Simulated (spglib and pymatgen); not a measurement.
Space group Pnma (No. 62); a = 9.359 Å, b = 4.539 Å, c = 18.126 Å, α = β = γ = 90.00°

```tsv
atom	site	symmetry	x	y	z
Ba	4c	.m.	0.2604	0.2500	0.4598
Ba	4c	.m.	0.0781	0.7500	0.2151
Cd	4c	.m.	0.3757	0.2500	0.1331
Se	4c	.m.	0.0136	0.7500	0.4038
Se	4c	.m.	0.1186	0.2500	0.0724
Se	4c	.m.	0.3144	0.2500	0.2764
```

Problem. Expand the sites to the full conventional cell.

Solution. 24 atoms, in fractional coordinates:

| atom | x | y | z |
|---|---|---|---|
| Ba | 0.2396 | 0.7500 | 0.9598 |
| Ba | 0.2604 | 0.2500 | 0.4598 |
| Ba | 0.7396 | 0.7500 | 0.5402 |
| Ba | 0.7604 | 0.2500 | 0.0402 |
| Ba | 0.0781 | 0.7500 | 0.2151 |
| Ba | 0.4219 | 0.2500 | 0.7151 |
| Ba | 0.5781 | 0.7500 | 0.2849 |
| Ba | 0.9219 | 0.2500 | 0.7849 |
| Cd | 0.1243 | 0.7500 | 0.6331 |
| Cd | 0.3757 | 0.2500 | 0.1331 |
| Cd | 0.6243 | 0.7500 | 0.8669 |
| Cd | 0.8757 | 0.2500 | 0.3669 |
| Se | 0.0136 | 0.7500 | 0.4038 |
| Se | 0.4864 | 0.2500 | 0.9038 |
| Se | 0.5136 | 0.7500 | 0.0962 |
| Se | 0.9864 | 0.2500 | 0.5962 |
| Se | 0.1186 | 0.2500 | 0.0724 |
| Se | 0.3814 | 0.7500 | 0.5724 |
| Se | 0.6186 | 0.2500 | 0.4276 |
| Se | 0.8814 | 0.7500 | 0.9276 |
| Se | 0.1856 | 0.7500 | 0.7764 |
| Se | 0.3144 | 0.2500 | 0.2764 |
| Se | 0.6856 | 0.7500 | 0.7236 |
| Se | 0.8144 | 0.2500 | 0.2236 |

Coordinates from mp-16870 of the Materials Project (computed, not measured). (spglib and pymatgen; tolerance 0.01 Å.)
